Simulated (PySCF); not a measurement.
Gas-phase reaction: TeF6 + H2 ⇌ TeF4 + 2 HF

Method: PySCF energies plus ideal-gas RRHO corrections (1 bar). † marks an energy on the PBE0/def2-TZVP geometry and frequencies. MP2 freezes the core. All species are closed-shell singlets. B3LYP is the form with VWN-RPA correlation. Te: scalar-relativistic def2 core potential, no spin-orbit coupling. MP2 isn't extrapolated to the basis-set limit.

B3LYP/def2-TZVP† gives ΔH°(298 K) = -133 kJ.

**Question.** What do MP2/def2-SVP†, MP2/def2-TZVPP†, r2SCAN/def2-TZVP† give?

**Answer.** MP2/def2-SVP†: -127 kJ; MP2/def2-TZVPP†: -119 kJ; r2SCAN/def2-TZVP†: -72 kJ. For scale, ΔH°(298 K) is -133 kJ at this level, -97 kJ at ωB97M-V/def2-TZVP†, and runs from -149 to -14 kJ over the 17 levels computed.
